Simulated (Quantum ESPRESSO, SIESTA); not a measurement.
A SIESTA input for a self-consistent single point of HgRuO₃ (P1, 5 atoms in the cell) (DFT, LDA PW92, numerical atomic orbitals TZP, PseudoDojo LDA standard norm-conserving potentials (rewritten from UPF to PSML)):

```
# files in the folder: Hg.psml Ru.psml O.psml (PseudoDojo LDA standard)
SystemName  HgRuO3
SystemLabel HgRuO3

NumberOfAtoms                5
NumberOfSpecies              3
%block ChemicalSpeciesLabel
  1 80 Hg
  2 44 Ru
  3 8 O
%endblock ChemicalSpeciesLabel
LatticeConstant              1.0 Bohr
%block LatticeVectors
     7.453703445    0.000000000    0.000000000
     0.000000000    7.453703445    0.000000000
     0.000000000    0.000000000    7.453703445
%endblock LatticeVectors
AtomicCoordinatesFormat      Ang
%block AtomicCoordinatesAndAtomicSpecies
     0.080645771    0.076307008    0.092920526  1
     1.982649029    1.911982413    2.000556287  2
     1.897061012    2.035542494   -0.034000125  3
     0.038173226    1.936094102    1.924896149  3
     1.917962017   -0.043427073    1.932122162  3
%endblock AtomicCoordinatesAndAtomicSpecies

XC.functional                LDA
XC.authors                   PW92
PAO.BasisSize                TZP
PAO.EnergyShift              0.01 Ry
MeshCutoff                   300 Ry
%block kgrid.MonkhorstPack
    5   0   0  0.0
    0   5   0  0.0
    0   0   5  0.0
%endblock kgrid.MonkhorstPack
OccupationFunction           FD
ElectronicTemperature        136.0 meV

MaxSCFIterations             150
SCF.Mixer.Method             Broyden
SCF.Mixer.Weight             0.1
SCF.Mixer.History            8
SCF.DM.Tolerance             1.0E-05
Diag.ParallelOverK           true
WriteForces                  true
Charge.Mulliken              end
```

Task: Write the same calculation as an input for Quantum ESPRESSO.

Result: One input that does it (others would too):

```fortran
&control
 calculation = 'scf'
 prefix = 'pwscf'
 outdir = './tmp/'
 pseudo_dir = './'
 tprnfor = .true.
 tstress = .true.
/
&system
 ibrav = 0
 nat = 5
 ntyp = 3
 ecutwfc = 40
 ecutrho = 320
 occupations = 'smearing'
 smearing = 'fermi-dirac'
 degauss = 0.0099958
/
&electrons
 conv_thr = 1.0e-11
/
ATOMIC_SPECIES
Hg   200.5920  hg_lda_v1.uspp.F.UPF
Ru   101.0700  ru_lda_v1.2.uspp.F.UPF
O     15.9990  o_lda_v1.2.uspp.F.UPF
ATOMIC_POSITIONS angstrom
Hg    0.0806457712    0.0763070082    0.0929205261
Ru    1.9826490291    1.9119824129    2.0005562873
O     1.8970610125    2.0355424944   -0.0340001246
O     0.0381732257    1.9360941021    1.9248961493
O     1.9179620171   -0.0434270733    1.9321221618
K_POINTS automatic
5 5 5  0 0 0
CELL_PARAMETERS bohr
   7.4537034452     0.0000000000     0.0000000000
   0.0000000000     7.4537034452     0.0000000000
   0.0000000000     0.0000000000     7.4537034452
```

Basis settings and potentials, where a program has them, do not carry over. This input uses DFT, LDA (PZ), plane waves, GBRV 1.5 ultrasoft (LDA) pseudopotentials. LDA parametrisations can differ slightly between programs.

The starting cell comes from a database of computed structures (which also holds hypothetical and non-ambient phases and stackings), without a prior relaxation at this level. Its atoms were displaced at random from the sites of space group no. 221.
